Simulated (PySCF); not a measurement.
From computed data to an observable: chemical shift, span and skew from a shielding tensor

Se(Me)(NH2) (CH5NSe), SMILES N[Se]C. Atoms are numbered in the order given.

```xyz
8

Se     0.4477     0.0522     0.0000
C     -0.7176    -1.5397     0.0000
H     -1.3495    -1.5661    -0.9091
H     -1.3495    -1.5661     0.9091
H     -0.0516    -2.4262     0.0000
N     -0.7739     1.4556     0.0000
H     -1.3738     1.4160     0.8342
H     -1.3738     1.4160    -0.8342
```
Charge 0, spin multiplicity 1.

Geometry: PBE-D3(BJ)/def2-SVP. Other conformers were not sampled.

GIAO shieldings from PBE0/pcSseg-1 (PySCF), non-relativistic, no solvent. The symmetric part of the tensor of Se1 has the principal values 662.3, 952.5, 1939.6 ppm. The same nucleus in Me2Se has σ = 1740.1 ppm at this level (PySCF, at its B3LYP-D3(BJ)/def2-TZVP geometry).

Problem. Work out the isotropic shielding, the ⁷⁷Se shift against Me2Se, the span and the skew.

Solution. 
σ(iso) = (σ11 + σ22 + σ33)/3 = 1184.8 ppm. δ = σ(ref) − σ(iso) = 1740.1 − (1184.8) = 555.3 ppm.
Span Ω = σ33 − σ11 = 1277.3 ppm. Skew κ = 3(σ(iso) − σ22)/Ω = 0.55. Tumbling in solution averages the tensor to δ; in a static solid the shielding alone would spread this spin-1/2 line over Ω.
